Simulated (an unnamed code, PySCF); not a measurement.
Gas-phase reaction in SMILES: N#CC#N + 2 C (CH4) → 2 C#N (CHN) + CC (C2H6) [ethane]
Each molecule is optimised on its own at B3LYP-D3(BJ)/def2-TZVP (unnamed code). Unstable Hartree-Fock reference: N#CC#N.

Property: bond separation energy (enthalpy at 298 K, with B3LYP-D3(BJ) rigid-rotor harmonic-oscillator terms from PySCF), in kcal/mol. Correlated levels leave the core frozen unless marked. Spin-orbit coupling is left out. Non-relativistic. Basis-set limits of correlation are two-point, X^-3; Hartree-Fock from the larger set. [CCSD(T)-MP2]/basis is that difference in the basis named.

```json
[
 {"level": "PBE-D3(BJ)/def2-TZVPD", "program": "unnamed code + dftd3", "bond separation energy (kcal/mol)": "(withheld)"},
 {"level": "BLYP/def2-TZVPD", "program": "unnamed code", "bond separation energy (kcal/mol)": "9.9"},
 {"level": "B3LYP/def2-TZVPD", "program": "unnamed code", "bond separation energy (kcal/mol)": "7.5"},
 {"level": "PBE0/def2-TZVP", "program": "unnamed code", "bond separation energy (kcal/mol)": "(withheld)"},
 {"level": "PBE0/def2-QZVPP", "program": "unnamed code", "bond separation energy (kcal/mol)": "6.7"},
 {"level": "B2PLYP/def2-TZVPD", "program": "unnamed code", "bond separation energy (kcal/mol)": "(withheld)"},
 {"level": "RPA@PBE/cc-pVTZ", "program": "unnamed code", "bond separation energy (kcal/mol)": "3.1"},
 {"level": "CCSD/aug-cc-pVDZ", "program": "unnamed code", "bond separation energy (kcal/mol)": "1.4"},
 {"level": "RI-MP2/CBS(cc-pVTZ,cc-pVQZ)+[CCSD(T)-MP2]/cc-pVTZ", "program": "unnamed code", "bond separation energy (kcal/mol)": "(withheld)"}
]
```

Problem. What belongs in the gaps?

Solution. 
- PBE-D3(BJ)/def2-TZVPD, bond separation energy (kcal/mol): 9.7
- PBE0/def2-TZVP, bond separation energy (kcal/mol): 6.9
- B2PLYP/def2-TZVPD, bond separation energy (kcal/mol): 6.4
- RI-MP2/CBS(cc-pVTZ,cc-pVQZ)+[CCSD(T)-MP2]/cc-pVTZ, bond separation energy (kcal/mol): 3.3
